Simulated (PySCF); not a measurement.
System: tetrabromogermane, GeBr4 (charge 0, singlet). SMILES: [Br][Ge]([Br])([Br])[Br]
Geometry from a B3LYP-D3(BJ)/def2-TZVP (unnamed code) optimisation:
```
Ge
Br 1 2.3011
Br 1 2.3011 2 109.47
Br 1 2.3011 2 109.47 3 120.00
Br 1 2.3011 2 109.47 3 -120.00
```
Charge 0, spin multiplicity 1.

Dispersion corrections to the total energy (kcal/mol) from the dftd3 and dftd4 libraries through PySCF: D3(BJ) without and D4 with the three-body term, each with the damping fitted for the functional named.

```csv
functional,D3(BJ),D4
HF,(withheld),-18.88
PW6B95,-5.45,-4.41
TPSS,-8.44,(withheld)
BP86,-13.52,(withheld)
LC-wPBE,-7.59,-8.17
revPBE,-12.92,-14.25
TPSSh,-8.16,-8.54
```

Question: Some entries are withheld; supply them.

Answer: 
- HF, D3(BJ): -39.07
- TPSS, D4: -9.45
- BP86, D4: -10.65
